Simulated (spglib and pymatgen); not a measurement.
```cif
data_C6Cr4Dy4
_chemical_formula_sum 'Dy4 Cr4 C6'
_space_group_name_H-M_alt 'C2/m'
_space_group_IT_number 12
_space_group_name_Hall '-C 2y'
_cell_length_a 10.40088
_cell_length_b 3.37791
_cell_length_c 5.52887
_cell_angle_alpha 90.000
_cell_angle_beta 105.529
_cell_angle_gamma 90.000
loop_
_atom_site_label
_atom_site_type_symbol
_atom_site_symmetry_multiplicity
_atom_site_Wyckoff_symbol
_atom_site_fract_x
_atom_site_fract_y
_atom_site_fract_z
_atom_site_occupancy
Dy1 Dy 4 i 0.10505 0.50000 0.31646 1
Cr1 Cr 4 i 0.34363 0.50000 0.11193 1
C1 C 4 i 0.28676 0.00000 0.22854 1
C2 C 2 a 0.00000 0.00000 0.00000 1
```

Task: How many optical modes are there at Γ, of which symmetry, and which show in IR and Raman spectra?

Result: Point group 2/m, 7 atoms in the primitive cell, 21 modes. Γ = 6Ag + 3Bg + 4Au + 8Bu. Acoustic: Au + 2Bu. IR active: 3Au + 6Bu. Raman active: 6Ag + 3Bg. Silent: none. (Labels as in phonopy's character tables, standard setting.)

The structure is the DFT-relaxed one (GGA, GGA+U or r2SCAN) of Materials Project entry mp-1025323. By spglib and pymatgen, symprec 0.01 Å.
